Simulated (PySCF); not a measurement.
Gas-phase reaction: CSe2 + 3 C5H8 (cyclic) ⇌ 2 Se(CH3)2 + 2 C6H6

Method: PySCF energies plus ideal-gas RRHO corrections (1 bar). † marks an energy on the PBE0/def2-TZVP geometry and frequencies; other levels use their own. 6-31G* has spherical d functions here. All species are closed-shell singlets. Se: all electrons, no relativistic terms.

HF/6-31G* gives ΔH°(298 K) = -219 kJ.

Task: What do LDA/def2-TZVP†, PBE/def2-SVP, HF/def2-TZVP† give?

Result: LDA/def2-TZVP†: -157 kJ; PBE/def2-SVP: -160 kJ; HF/def2-TZVP†: -243 kJ. For scale, ΔH°(298 K) is -219 kJ at this level, -200 kJ at ωB97M-V/def2-TZVP†, and runs from -243 to -51 kJ over the 18 levels computed († marks an energy on the PBE0/def2-TZVP geometry).
